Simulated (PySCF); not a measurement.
Gas-phase reaction: 4 SnBr2 + 4 HBr → SnH4 + 3 SnBr4

Computed with PySCF (xtb for GFN2) and rigid-rotor harmonic-oscillator thermochemistry at 1 bar. † marks an energy on the PBE0/def2-TZVP geometry and frequencies; other levels use their own. MP2 and CCSD(T) freeze the core. All species are closed-shell singlets. Sn: scalar-relativistic def2 core potential, no spin-orbit coupling. Br: all electrons, no relativistic terms. MP2 isn't extrapolated to the basis-set limit; its ΔH°(298 K) is -258.1 kJ in def2-SVP and -209.5 kJ in def2-TZVPP. CCSD(T) isn't extrapolated to the basis-set limit. The harmonic model lacks anharmonicity and excited electronic states, which grow with temperature; levels with a mode under 35 cm⁻¹ are left out. Soft modes under 120 cm⁻¹ make the harmonic entropy rough for SnBr2, SnBr4.

ΔH° and ΔS° at 298 K: BLYP/def2-TZVP† 30 kJ, -638 J/K; CCSD(T)/def2-SVP† -193 kJ, -638 J/K; GFN2-xTB 323 kJ, -582 J/K; MP2/def2-SVP† -258 kJ, -638 J/K; PBE/def2-SVP -95 kJ, -630 J/K; PBE/def2-TZVP† -95 kJ, -638 J/K.

Q: With the heat capacities included, give log10 K (1 bar) at 600, 1200, 1600, 1800, 2000 K from BLYP/def2-TZVP†, CCSD(T)/def2-SVP†, GFN2-xTB, MP2/def2-SVP†, PBE/def2-SVP, PBE/def2-TZVP†.

A: 
```csv
T (K),BLYP/def2-TZVP†,CCSD(T)/def2-SVP†,GFN2-xTB,MP2/def2-SVP†,PBE/def2-SVP,PBE/def2-TZVP†
600,-35.7,-16.2,-58.2,-10.6,-24.4,-24.8
1200,-33.4,-23.7,-43.2,-20.9,-27.5,-28.0
1600,-32.6,-25.3,-39.1,-23.2,-28.0,-28.5
1800,-32.2,-25.7,-37.7,-23.8,-28.1,-28.6
2000,-31.9,-26.1,-36.5,-24.4,-28.2,-28.6
```
